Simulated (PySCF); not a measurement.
Gas-phase reaction: 3 Li₂Cl₂ ⇌ 2 Li₃Cl₃

Computed with PySCF and rigid-rotor harmonic-oscillator thermochemistry at 1 bar. 'Table' is the NASA 1993 thermochemical table (part measured, part estimated). After a fit of one offset per element over all species, the range-separated, M06-2X, PBE0/def2-QZVP and CCSD(T)/def2-TZVPP enthalpies, where run, lie to one side of the table for Li₃Cl₃ (+35 kJ/mol): a fault of the table's entry, another state or a shared error of the levels is possible; this was not checked at source. † marks an energy on the PBE0/def2-TZVP geometry and frequencies. All species are closed-shell singlets. For this reaction the table lies outside the span of B3LYP, CCSD(T), M06-2X, MP2, PBE0, r2SCAN, ωB97M-V, ωB97X-V in their largest bases here; which side is off was not settled. The table's entry may be an old estimate for Li₂Cl₂, Li₃Cl₃ (not checked at source).

LDA/def2-TZVP† gives ΔH°(298 K) = -128.9 kJ.

**Question.** What does HF/def2-TZVP† give, and where does the table lie?

**Answer.** HF/def2-TZVP†: -142.5 kJ. Table: -213.8 kJ.
